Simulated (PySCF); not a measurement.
Gas-phase reaction: 3 Ga(CH₃)₃ = 3 GaH + 4 CH₃ + CH₃C(CH₃)₂CH₃

Method: PySCF energies plus ideal-gas RRHO corrections (1 bar). † marks an energy on the PBE0/def2-TZVP geometry and frequencies. Open shells (unrestricted): CH₃ (multiplicity 2); the rest are closed-shell singlets. Ga: all electrons, no relativistic terms. GaH: computed as isolated molecules; such fragments, hydroxides, amides, oligomers or adducts are transient or little studied in the gas.

M06-2X/def2-TZVP† gives ΔH°(298 K) = 1141 kJ.

### Question
What do HF/def2-TZVP†, ωB97M-V/def2-TZVP†, BLYP/def2-TZVP† give?

### Answer
HF/def2-TZVP†: 728 kJ; ωB97M-V/def2-TZVP†: 1111 kJ; BLYP/def2-TZVP†: 967 kJ. For scale, ΔH°(298 K) is 1141 kJ at this level, 1111 kJ at ωB97M-V/def2-TZVP†, and runs from 724 to 1347 kJ over the 17 levels computed.
